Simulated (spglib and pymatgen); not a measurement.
```cif
data_Cu4Sn4Sr2
_chemical_formula_sum 'Sr2 Cu4 Sn4'
_space_group_name_H-M_alt 'C2/m'
_space_group_IT_number 12
_space_group_name_Hall '-C 2y'
_cell_length_a 11.30394
_cell_length_b 4.31191
_cell_length_c 4.82245
_cell_angle_alpha 90.000
_cell_angle_beta 108.106
_cell_angle_gamma 90.000
loop_
_atom_site_label
_atom_site_type_symbol
_atom_site_symmetry_multiplicity
_atom_site_Wyckoff_symbol
_atom_site_fract_x
_atom_site_fract_y
_atom_site_fract_z
_atom_site_occupancy
Sr1 Sr 2 a 0.00000 0.00000 0.00000 1
Cu1 Cu 4 i 0.24077 0.50000 0.13879 1
Sn1 Sn 4 i 0.35478 0.00000 0.42617 1
```

Question: Describe the stacking of atomic layers parallel to (011) and the surface mesh of an ideal cut.

Answer: Surface mesh 6.469 Å × 11.304 Å, angle 103.4°, area 71.14 Å². The stacking repeats (up to a lateral shift) every 1.570 Å. Layers (atoms within 0.1 Å grouped), per mesh:

```tsv
layer	height (Å)	atoms	gap to next (Å)
1	0.00	Cu	0.20
2	0.20	Sn	0.23
3	0.44	Sr	0.23
4	0.67	Sn	0.20
5	0.87	Cu	0.70
```

Coordinates from mp-1068891 of the Materials Project (computed, not measured). (spglib and pymatgen; tolerance 0.01 Å.)
